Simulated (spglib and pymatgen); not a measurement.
## Y₃Al₃NiGe₂ structure problem

```
CELL_PARAMETERS angstrom
      6.93254     0.00000     0.00000
     -3.46627     6.00376     0.00000
      0.00000     0.00000     4.16291
ATOMIC_POSITIONS crystal
  Y  0.00000 0.59652 0.00000
  Y  0.59652 0.00000 0.00000
  Y  0.40348 0.40348 0.00000
  Al 0.22643 0.00000 0.50000
  Al 0.77357 0.77357 0.50000
  Al 0.00000 0.22643 0.50000
  Ni 0.00000 0.00000 0.00000
  Ge 0.66667 0.33333 0.50000
  Ge 0.33333 0.66667 0.50000
```

Task: Write the same structure as an XYZ file.

Result: 
```xyz
9
Lattice="6.9325 0.0000 0.0000 -3.4663 6.0038 0.0000 0.0000 0.0000 4.1629" Properties=species:S:1:pos:R:3 pbc="T T T"
Y     -2.0677     3.5814     0.0000
Y      4.1354     0.0000     0.0000
Y      1.3986     2.4224     0.0000
Al     1.5697     0.0000     2.0815
Al     2.6814     4.6443     2.0815
Al    -0.7849     1.3594     2.0815
Ni     0.0000     0.0000     0.0000
Ge     3.4663     2.0013     2.0815
Ge     0.0000     4.0025     2.0815
```

Coordinates from mp-10209 of the Materials Project (computed, not measured). By spglib and pymatgen, symprec 0.01 Å.
